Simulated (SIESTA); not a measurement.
SIESTA 5.4.2, DFT, PBE, numerical atomic orbitals DZP, PseudoDojo PBE standard norm-conserving (rewritten from UPF to PSML): FeGe, atoms displaced (from the phase in space group 191, mp-22478) (Fe3Ge3), 6 atoms, spin-polarised from a ferromagnetic start (4 μB on Fe). Basis and mesh were picked for this test and aren't claimed converged.

* **cell**: 5.00, 5.00, 4.12 Å; 90, 90, 120°
* **distance to the nearest atom**: 2.41 to 2.47 Å
* **task**: scf
* **k mesh**: 4×4×4
* **PAO.BasisSize**: DZP
* **PAO.EnergyShift**: 0.01 Ry
* **MeshCutoff**: 300 Ry
* **ElectronicTemperature**: 300 K
* **MaxSCFIterations**: 200
* **SCF.DM.Tolerance**: 0.0001
* **Spin**: polarized
* **Diag.ParallelOverK**: true
* **SolutionMethod**: diagon (default)
* **Diag.Algorithm**: Divide-and-Conquer (default)
* **SCF.H.Tolerance**: 0.001 eV (default)
* **k-points (for each spin)**: 44
* **basis orbitals**: 111
* **electrons**: 90
* **real-space mesh**: 48×48×48

Settings of this run: SCF.Mixer.Method = Pulay, SCF.Mixer.Weight = 0.01, SCF.Mixer.History = 6, SCF.Mix = Hamiltonian, SCF.Mixer.Variant = stable, SCF.Mix.Spin = all, SCF.Mix.First = true; 2 ranks.

| iteration | FreeEng (eV) | dDmax | dHmax (eV) |
|---|---|---|---|
| 1 | -17495.819129 | 0.832798 | 19.169861 |
| 2 | -17498.229259 | 0.023137 | 18.102475 |
| 3 | -17516.704405 | 0.287161 | 3.136700 |
| 4 | -17516.745863 | 0.007284 | 2.919484 |
| 5 | -17517.117363 | 0.046468 | 2.386738 |
| 6 | -17517.219317 | 0.013370 | 2.297567 |
| 7 | -17517.483341 | 0.081807 | 1.201746 |
| 8 | -17517.455060 | 0.012618 | 1.552611 |
| 9 | -17517.474285 | 0.014068 | 1.306135 |
| 10 | -17517.478447 | 0.007855 | 1.210812 |
| 11 | -17517.395599 | 0.030868 | 2.634387 |
| 12 | -17517.564977 | 0.107018 | 1.757911 |
| 13 | -17517.626743 | 0.015528 | 0.256174 |
| 14 | -17517.632392 | 0.006459 | 0.300197 |
| … | … | … | … |
| 27 | -17517.671505 | 0.004270 | 0.086779 |
| 28 | -17517.671868 | 0.000504 | 0.082414 |
| 29 | -17517.675859 | 0.007549 | 0.054231 |
| 30 | -17517.675922 | 0.000167 | 0.052964 |
| 31 | -17517.677361 | 0.002987 | 0.047469 |
| 32 | -17517.677529 | 0.000446 | 0.044983 |
| 33 | -17517.678055 | 0.001946 | 0.036220 |
| 34 | -17517.678114 | 0.000244 | 0.033892 |
| … | … | … | … |
| 46 | -17517.678806 | 0.000003 | 0.004540 |
| 47 | -17517.678810 | 0.000276 | 0.003231 |
| 48 | -17517.678810 | 0.000016 | 0.003146 |
| 49 | -17517.678812 | 0.000146 | 0.001204 |
| 50 | -17517.678812 | 0.000003 | 0.001174 |
| 51 | -17517.678813 | 0.000093 | 0.001126 |
| 52 | -17517.678813 | 0.000007 | 0.001061 |
| 53 | -17517.678813 | 0.000047 | 0.000681 |

It converged after 53 SCF iterations.

**Question.** Which change of one setting makes this cycle converge in far fewer steps?

**Answer.** Several could match; the one computed here: SCF.Mixer.Weight = 0.5 (19 SCF iterations) or SCF.Mixer.Weight = 0.8 (20 SCF iterations) or SCF.Mixer.Weight = 0.25 (21 SCF iterations), all else kept. The other changes of this size gave: SCF.Mixer.Weight = 0.15 (24). The first change moves the result by: energy equal as printed, forces (largest component) 0.070 meV/Å, pressure 0.0018 GPa, site moments under 0.001 μB. Counts are of single runs.
